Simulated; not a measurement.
Band structure of TiAu₄ (P1, 5 atoms in the cell).

```
CELL_PARAMETERS angstrom
     -3.27483     3.27483     1.98183
      3.27483    -3.27483     1.98183
      3.27483     3.27483    -1.98183
ATOMIC_POSITIONS crystal
  Ti 0.00165 0.00838 0.00351
  Au 0.77043 0.58874 0.38596
  Au 0.20975 0.39311 0.59471
  Au 0.61094 0.21606 0.82646
  Au 0.40723 0.79371 0.18935
```

Method of the run: PBEsol, PAW files made with PBE (plane waves).

Settings: basis.ecutwfc = 420 eV; kpoints.mp_grid.grid = 5 5 4; hamiltonian.xc = pbesol; hamiltonian.pseudopotentials = {kind: paw} (the program's default PAW files); scf.occupations.method = gaussian; scf.occupations.width = 0.272 eV; kpoints.band_path.npoints = 8.

The starting cell comes from a database of computed structures (which also holds hypothetical and non-ambient phases and stackings), without a prior relaxation at this level. Its atoms were displaced at random from the sites of space group no. 87. Spin-orbit coupling is off. Spin polarisation is off.

Levels in eV from the Fermi level, bands 41 to 48:
```tsv
point	41	42	43	44	45	46	47	48
Γ	-2.65	-2.52	-0.36	0.29	0.59	0.62	1.14	1.21
X	-2.96	-2.75	-0.29	0.22	0.32	0.58	0.86	1.07
M	-2.71	-2.59	-2.29	-2.26	0.81	0.94	0.97	1.07
Z	-2.71	-2.11	-1.97	-1.96	-0.79	0.60	0.96	1.04
P	-2.56	-2.45	-2.38	-1.90	0.51	0.74	0.78	0.81
N	-2.90	-2.24	-1.71	-1.23	0.23	0.40	0.66	1.11
Z1	-2.71	-2.11	-1.97	-1.96	-0.79	0.60	0.96	1.04
```

Bands cross the Fermi level along this path, so the cell is metallic at this level.

Keys are those of the program.
